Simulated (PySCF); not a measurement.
Gas-phase reaction: 2 GeHF₃ ⇌ GeH₂F₂ + GeF₃ + F

Method: PySCF energies plus ideal-gas RRHO corrections (1 bar). † marks an energy on the PBE0/def2-TZVP geometry and frequencies; other levels use their own. CCSD(T) freezes the core. 6-31G* has spherical d functions here. Open shells (unrestricted): GeF₃ (multiplicity 2), F (multiplicity 2, electronic degeneracy 6); the rest are closed-shell singlets. Spin-orbit splitting is ignored; it lowers the true energy and changes the entropy of F. B3LYP is the form with VWN-RPA correlation. Ge: all electrons, no relativistic terms. GeHF₃, GeH₂F₂, GeF₃: computed as isolated molecules; such fragments, hydroxides, amides, oligomers or adducts are transient or little studied in the gas. CCSD(T) isn't extrapolated to the basis-set limit; its ΔH°(298 K) is 534.0 kJ in def2-SVP and 557.3 kJ in def2-TZVPP. The harmonic model lacks anharmonicity and excited electronic states, which grow with temperature; levels with a mode under 35 cm⁻¹ are left out.

ΔH° and ΔS° at 298 K: B3LYP/6-31G* 529 kJ, 149 J/K; B3LYP/def2-TZVP† 529 kJ, 148 J/K; CCSD(T)/def2-SVP† 534 kJ, 148 J/K; CCSD(T)/def2-TZVPP† 557 kJ, 148 J/K.

### Question
With the heat capacities included, give log10 K (1 bar) at 500, 1000, 1600, 2000, 2500 K from B3LYP/6-31G*, B3LYP/def2-TZVP†, CCSD(T)/def2-SVP†, CCSD(T)/def2-TZVPP†.

### Answer
```json
[
 {"T (K)": "500", "B3LYP/6-31G*": "-47.5", "B3LYP/def2-TZVP†": "-47.5", "CCSD(T)/def2-SVP†": "-48.0", "CCSD(T)/def2-TZVPP†": "-50.5"},
 {"T (K)": "1000", "B3LYP/6-31G*": "-19.8", "B3LYP/def2-TZVP†": "-19.9", "CCSD(T)/def2-SVP†": "-20.1", "CCSD(T)/def2-TZVPP†": "-21.3"},
 {"T (K)": "1600", "B3LYP/6-31G*": "-9.5", "B3LYP/def2-TZVP†": "-9.5", "CCSD(T)/def2-SVP†": "-9.7", "CCSD(T)/def2-TZVPP†": "-10.5"},
 {"T (K)": "2000", "B3LYP/6-31G*": "-6.1", "B3LYP/def2-TZVP†": "-6.1", "CCSD(T)/def2-SVP†": "-6.2", "CCSD(T)/def2-TZVPP†": "-6.8"},
 {"T (K)": "2500", "B3LYP/6-31G*": "-3.3", "B3LYP/def2-TZVP†": "-3.4", "CCSD(T)/def2-SVP†": "-3.5", "CCSD(T)/def2-TZVPP†": "-3.9"}
]
```
